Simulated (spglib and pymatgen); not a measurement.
Space group P-62m (No. 189); a = b = 7.7587 Å, c = 4.1451 Å, α = β = 90.00°, γ = 120.00°

```csv
atom,site,symmetry,x,y,z
La,3g,m2m,0.4177,0.4177,0.5000
Mg,3f,m2m,0.0000,0.2328,0.0000
Pd,2c,-6..,0.3333,0.6667,0.0000
Pd,1b,-62m,0.0000,0.0000,0.5000
```

Q: List all atoms of the conventional cell.

A: 9 atoms, in fractional coordinates:

```csv
atom,x,y,z
La,0.0000,0.5823,0.5000
La,0.4177,0.4177,0.5000
La,0.5823,0.0000,0.5000
Mg,0.0000,0.2328,0.0000
Mg,0.2328,0.0000,0.0000
Mg,0.7672,0.7672,0.0000
Pd,0.3333,0.6667,0.0000
Pd,0.6667,0.3333,0.0000
Pd,0.0000,0.0000,0.5000
```

Coordinates from mp-1078841 of the Materials Project (computed, not measured). (spglib and pymatgen; tolerance 0.01 Å.)
